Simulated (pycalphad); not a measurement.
All values are pycalphad results on the COST 507 light-alloy database (1999) (1 atm), not direct measurements. The database dates from 1999; later assessments differ in places, in temperatures and in the compounds included. Phase fractions are per mole of atoms. Diffusion is slow at the low end, where real alloys seldom reach equilibrium.

### Question
Give the equilibrium state of Ta-20.32Ti (at.%) at 2627 °C.

### Answer
LIQUID, fraction 0.648, with 24.4 Ti at.%; BCC_A2, fraction 0.352, with 12.8 Ti at.%.

### Question
Give the equilibrium state of Ta-20.32Ti (at.%) at 327 °C.

### Answer
```
T = 600.00 K, P = 101325 Pa, N = 1 mol of atoms
G = -27028 J/mol, H = 9389 J/mol, S = 60.69 J/(mol K)  (SER reference)
chemical potentials (J/mol): Ta -28408, Ti -21614
phase             fraction      x(Ta)      x(Ti)
BCC_A2              0.8910     0.8929     0.1071
HCP_A3              0.1090     0.0116     0.9884
```

BCC_A2 is bcc; HCP_A3 is hcp.
